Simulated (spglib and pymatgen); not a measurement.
Space group R-3, hexagonal axes (No. 148); a = 12.437 Å, b = 12.437 Å, c = 9.379 Å, α = 90.00°, β = 90.00°, γ = 120.00°

| atom | site | symmetry | x | y | z |
|---|---|---|---|---|---|
| Sr | 18f | 1 | 0.2445 | 0.3773 | 0.0215 |
| Y | 3a | -3. | 0.0000 | 0.0000 | 0.0000 |
| Sc | 3b | -3. | 0.0000 | 0.0000 | 0.5000 |
| B | 18f | 1 | 0.0531 | 0.1964 | 0.2398 |
| O | 18f | 1 | 0.0498 | 0.1632 | 0.3830 |
| O | 18f | 1 | 0.1209 | 0.1674 | 0.1444 |
| O | 18f | 1 | 0.2654 | 0.0070 | 0.1976 |

Problem. List the spots of the zero-order Laue zone for the beam along [001].

Solution. one of each Friedel pair, out to 0.43 1/Å (kinematic intensities, thin crystal, no double diffraction; above 0.5 % of the strongest):

```tsv
hkl	g (1/Å)	d (Å)	I (%)
2 -1 0	0.161	6.219	1.5
110	0.161	6.219	1.5
1 -2 0	0.161	6.219	1.5
300	0.279	3.590	1.3
3 -3 0	0.279	3.590	1.3
030	0.279	3.590	1.3
4 -2 0	0.322	3.109	23
220	0.322	3.109	23
2 -4 0	0.322	3.109	23
5 -1 0	0.425	2.350	100
5 -4 0	0.425	2.350	17
410	0.425	2.350	17
4 -5 0	0.425	2.350	100
140	0.425	2.350	100
1 -5 0	0.425	2.350	17
```

Coordinates from mp-18043 of the Materials Project (computed, not measured). (spglib and pymatgen; tolerance 0.01 Å.)
